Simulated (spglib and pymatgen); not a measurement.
Yb2CdSe4 in Fd-3m

```cif
data_Cd8Se32Yb16
_chemical_formula_sum 'Yb16 Cd8 Se32'
_space_group_name_H-M_alt 'Fd-3m :1'
_space_group_IT_number 227
_space_group_name_Hall 'F 4d 2 3 -1d'
_cell_length_a 11.86967
_cell_length_b 11.86967
_cell_length_c 11.86967
_cell_angle_alpha 90.000
_cell_angle_beta 90.000
_cell_angle_gamma 90.000
loop_
_atom_site_label
_atom_site_type_symbol
_atom_site_symmetry_multiplicity
_atom_site_Wyckoff_symbol
_atom_site_fract_x
_atom_site_fract_y
_atom_site_fract_z
_atom_site_occupancy
Yb1 Yb 16 d 0.62500 0.62500 0.62500 1
Cd1 Cd 8 a 0.00000 0.00000 0.00000 1
Se1 Se 32 e 0.37969 0.37969 0.37969 1
```

Task: What layers does a cut along (001) meet, and what is the surface unit cell?

Result: Surface mesh 8.393 Å × 8.393 Å, angle 90.0°, area 70.44 Å². The stacking repeats (up to a lateral shift) every 5.935 Å. Layers (atoms within 0.1 Å grouped), per mesh:

```tsv
layer	height (Å)	atoms	formal charge	gap to next (Å)
1	0.00	Cd	+2	1.48
2	1.48	Se4 Yb2	-2	1.48
3	2.97	Cd	+2	1.48
4	4.45	Se4 Yb2	-2	1.48
```

With formal charges Yb +3, Cd +2, Se -2: every repeat unit of whole layers carries a dipole, Tasker type III (polar); the ideal cut needs charge compensation.

Structure: Materials Project mp-8268, relaxed with DFT. By spglib and pymatgen, symprec 0.01 Å.
